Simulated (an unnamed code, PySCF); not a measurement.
Gas-phase reaction (SMILES): CO[Si](O)(OC)OC + [H][H] (H2) → CO[SiH](OC)OC [trimethoxysilane] + O (H2O); hydrogen cleaves one Si-O bond, a model of a ligand-exchange step.

Structures are relaxed separately at B3LYP-D3(BJ)/def2-TZVP in the unnamed code, one conformer each, not searched for the lowest. Valence correlation only, unless marked. Spin-orbit coupling is left out. No relativistic terms. CBS marks a two-point X^-3 extrapolation of the correlation energy; Hartree-Fock from the larger set. The bracket is a focal-point correction in the basis named. Thermal terms are rigid-rotor harmonic-oscillator values from B3LYP-D3(BJ) frequencies (unnamed code or PySCF) at 298.15 K and 1 atm. 1 Eh = 627.5095 kcal/mol.

| species | E, RI-MP2/CBS(aug-cc-pV(T+d)Z,aug-cc-pV(Q+d)Z)+[CCSD(T)-MP2]/aug-cc-pV(T+d)Z (unnamed code) (Eh) | E, PBE-D3(BJ)/def2-TZVPD (unnamed code + dftd3) (Eh) | H - E (Eh) |
|---|---|---|---|
| CO[Si](O)(OC)OC | -710.12530 | -710.46451 | 0.15597 |
| [H][H] (H2) | -1.17524 | -1.16598 | 0.01336 |
| CO[SiH](OC)OC | -634.88286 | -635.21451 | 0.14858 |
| O (H2O) | -76.37791 | -76.38147 | 0.02495 |

Q: Work out ΔE and ΔH at 298.15 K at the first level, then ΔH at the second.

A: 
1. ΔE = [(-634.88286) + (-76.37791)] - [(-710.12530) + (-1.17524)] = 0.03977 Eh = 25.0 kcal/mol at RI-MP2/CBS(aug-cc-pV(T+d)Z,aug-cc-pV(Q+d)Z)+[CCSD(T)-MP2]/aug-cc-pV(T+d)Z.
2. The terms H - E add up to 0.00420 Eh, so ΔH = (0.03977 + (0.00420))×627.5095 = 27.6 kcal/mol.
3. At PBE-D3(BJ)/def2-TZVPD the same steps give ΔE = 21.7 and ΔH = 24.3 kcal/mol, a shift of -3.3 from the first level.
4. These values are not checked against measurement here, since the tables used lack a sound gas-phase enthalpy of formation for at least one species.
